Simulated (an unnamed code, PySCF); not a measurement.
Gas-phase reaction (SMILES): CO[Si](O)(OC)OC + S (H2S) → CO[Si](S)(OC)OC + O (H2O); hydrogen sulfide cleaves one Si-O bond, a model of a ligand-exchange step.

Geometries: B3LYP-D3(BJ)/def2-TZVP minima from the unnamed code, one conformer each, not searched for the lowest. Correlated levels leave the core frozen unless marked. No spin-orbit coupling. No relativistic terms. CBS marks a two-point X^-3 extrapolation of the correlation energy; Hartree-Fock from the larger set. [CCSD(T)-MP2]/basis is that difference in the basis named. Thermal terms are rigid-rotor harmonic-oscillator values from B3LYP-D3(BJ) frequencies (unnamed code or PySCF) at 298.15 K and 1 atm. 1 Eh = 627.5095 kcal/mol.

```json
[
 {"species": "CO[Si](O)(OC)OC", "E, RI-MP2/CBS(aug-cc-pV(T+d)Z,aug-cc-pV(Q+d)Z)+[CCSD(T)-MP2]/aug-cc-pV(T+d)Z (unnamed code) (Eh)": "-710.12530", "E, wB97X-V/def2-TZVPD (unnamed code) (Eh)": "-710.91602", "H - E (Eh)": "0.15597"},
 {"species": "S (H2S)", "E, RI-MP2/CBS(aug-cc-pV(T+d)Z,aug-cc-pV(Q+d)Z)+[CCSD(T)-MP2]/aug-cc-pV(T+d)Z (unnamed code) (Eh)": "-398.97028", "E, wB97X-V/def2-TZVPD (unnamed code) (Eh)": "-399.34268", "H - E (Eh)": "0.01881"},
 {"species": "CO[Si](S)(OC)OC", "E, RI-MP2/CBS(aug-cc-pV(T+d)Z,aug-cc-pV(Q+d)Z)+[CCSD(T)-MP2]/aug-cc-pV(T+d)Z (unnamed code) (Eh)": "-1032.69830", "E, wB97X-V/def2-TZVPD (unnamed code) (Eh)": "-1033.80469", "H - E (Eh)": "0.15199"},
 {"species": "O (H2O)", "E, RI-MP2/CBS(aug-cc-pV(T+d)Z,aug-cc-pV(Q+d)Z)+[CCSD(T)-MP2]/aug-cc-pV(T+d)Z (unnamed code) (Eh)": "-76.37791", "E, wB97X-V/def2-TZVPD (unnamed code) (Eh)": "-76.43464", "H - E (Eh)": "0.02495"}
]
```

Q: Work out ΔE and ΔH at 298.15 K at the first level, then ΔH at the second.

A: 
1. ΔE = [(-1032.69830) + (-76.37791)] - [(-710.12530) + (-398.97028)] = 0.01937 Eh = 12.2 kcal/mol at RI-MP2/CBS(aug-cc-pV(T+d)Z,aug-cc-pV(Q+d)Z)+[CCSD(T)-MP2]/aug-cc-pV(T+d)Z.
2. The terms H - E add up to 0.00216 Eh, so ΔH = (0.01937 + (0.00216))×627.5095 = 13.5 kcal/mol.
3. At wB97X-V/def2-TZVPD the same steps give ΔE = 12.2 and ΔH = 13.5 kcal/mol, a shift of +0.0 from the first level.
4. These values are not checked against measurement here, since the tables used lack a sound gas-phase enthalpy of formation for at least one species.
